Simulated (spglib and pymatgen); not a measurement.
## CsH5N2 in Pnma

```cif
data_H20Cs4N8
_chemical_formula_sum 'Cs4 H20 N8'
_space_group_name_H-M_alt 'Pnma'
_space_group_IT_number 62
_space_group_name_Hall '-P 2ac 2n'
_cell_length_a 7.17536
_cell_length_b 5.32332
_cell_length_c 9.92805
_cell_angle_alpha 90.000
_cell_angle_beta 90.000
_cell_angle_gamma 90.000
loop_
_atom_site_label
_atom_site_type_symbol
_atom_site_symmetry_multiplicity
_atom_site_Wyckoff_symbol
_atom_site_fract_x
_atom_site_fract_y
_atom_site_fract_z
_atom_site_occupancy
Cs1 Cs 4 c 0.22022 0.75000 0.42876 1
H1 H 4 c 0.21336 0.25000 0.63149 1
H2 H 4 c 0.12539 0.75000 0.02071 1
H3 H 4 c 0.36560 0.25000 0.24422 1
H4 H 8 d 0.05068 0.09246 0.20628 1
N1 N 4 c 0.14399 0.75000 0.12311 1
N2 N 4 c 0.00749 0.25000 0.25909 1
```

**Question.** Do the factor-group analysis of the Γ-point phonons.

**Answer.** Point group mmm, 32 atoms in the primitive cell, 96 modes. Γ = 15Ag + 9B1g + 15B2g + 9B3g + 9Au + 15B1u + 9B2u + 15B3u. Acoustic: B1u + B2u + B3u. IR active: 14B1u + 8B2u + 14B3u. Raman active: 15Ag + 9B1g + 15B2g + 9B3g. Silent: 9Au. (Labels as in phonopy's character tables, standard setting.)

The structure is the DFT-relaxed one (GGA, GGA+U or r2SCAN) of Materials Project entry mp-1198227. Analysis: spglib and pymatgen, 0.01 Å.
